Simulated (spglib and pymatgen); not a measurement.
## TaTlS3 structure problem

Given:

```xyz
20
Lattice="9.3636 0.0000 0.0000 0.0000 3.5205 0.0000 0.0000 0.0000 14.4419" Properties=species:S:1:pos:R:3 pbc="T T T"
Ta     6.1798     0.8801    13.4295
Ta     3.1837     2.6404     1.0124
Ta     7.8655     2.6404     6.2086
Ta     1.4981     0.8801     8.2333
Tl     4.8856     2.6404     9.7084
Tl     4.4779     0.8801     4.7335
Tl     9.1597     0.8801     2.4875
Tl     0.2038     2.6404    11.9544
S      4.8845     0.8801     1.4208
S      4.4791     2.6404    13.0211
S      9.1608     2.6404     8.6417
S      0.2027     0.8801     5.8001
S      7.0463     0.8801    11.3623
S      2.3173     2.6404     3.0796
S      6.9991     2.6404     4.1413
S      2.3645     0.8801    10.3005
S      6.4919     0.8801     7.2165
S      2.8716     2.6404     7.2254
S      7.5534     2.6404    14.4374
S      1.8102     0.8801     0.0045
```

Question: Reduce this cell to its standard setting and name the space group.

Answer: Orthorhombic, point group mmm, Pearson symbol oP20; the primitive cell holds 20 atoms. Sites, in one of the equivalent choices of origin:

Space group Pnma (No. 62); a = 9.364 Å, b = 3.521 Å, c = 14.442 Å, α = β = γ = 90.00°

```json
[
 {"atom": "Ta", "site": "4c", "symmetry": ".m.", "x": "0.1600", "y": "0.2500", "z": "0.5701"},
 {"atom": "Tl", "site": "4c", "symmetry": ".m.", "x": "0.4782", "y": "0.2500", "z": "0.3278"},
 {"atom": "S", "site": "4c", "symmetry": ".m.", "x": "0.0216", "y": "0.2500", "z": "0.4016"},
 {"atom": "S", "site": "4c", "symmetry": ".m.", "x": "0.2475", "y": "0.7500", "z": "0.2132"},
 {"atom": "S", "site": "4c", "symmetry": ".m.", "x": "0.1933", "y": "0.2500", "z": "0.0003"}
]
```

Coordinates from mp-10795 of the Materials Project (computed, not measured). (spglib and pymatgen; tolerance 0.01 Å.)
